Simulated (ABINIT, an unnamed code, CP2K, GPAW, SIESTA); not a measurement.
## One structure in several programs: CuCl (F-43m, 2 atoms in the cell)

Band-structure calculation.

```
CELL_PARAMETERS angstrom
      0.00000     2.70500     2.70500
      2.70500     0.00000     2.70500
      2.70500     2.70500     0.00000
ATOMIC_POSITIONS crystal
  Cu 0.00000 0.00000 0.00000
  Cl 0.25000 0.25000 0.25000
```

Shared settings, as the unnamed code writes them: kpoints.mp_grid.grid = 9 9 9; scf.occupations.method = fermi_dirac; scf.occupations.width = 0.05 eV. Potentials and cutoffs stand in the table.

| code | model | gap along the path (eV) | smallest direct gap (eV) | cutoff |
|---|---|---|---|---|
| CP2K | PBE, GPW, DZVP-MOLOPT-SR-GTH basis, GTH-PBE potentials (GTH_POTENTIALS) | 0.49 | 0.49 | grid 600 Ry |
| GPAW | PBE, GPAW PAW datasets PBE (gpaw-data 1.0.1) | 0.54 | 0.54 | 850 eV |
| ABINIT | PBE, PAW (JTH v2.0 PBE PAW) | 0.53 | 0.53 | 30 Ha |
| unnamed code | PBE, default PAW files | 0.54 | 0.54 | default |
| SIESTA | GGA PBE, numerical atomic orbitals DZP, PseudoDojo PBE standard norm-conserving potentials (rewritten from UPF to PSML) | 1.18 | 1.18 | grid 400 Ry |

The spread over the programs that give each value: gap along the path within 0.69 eV; smallest direct gap within 0.69 eV.

CP2K and SIESTA use small atom-centred bases, whose incompleteness enters pressures, forces and empty levels differently from a plane-wave cutoff.

In the gap along the path, SIESTA stands apart from the plane-wave programs.

The starting cell has typed, rounded lattice constants, without a prior relaxation at this level.

Left out of this page: Quantum ESPRESSO, Elk and FLEUR (not drawn, or without a comparable value).

Keys are those of the unnamed code.
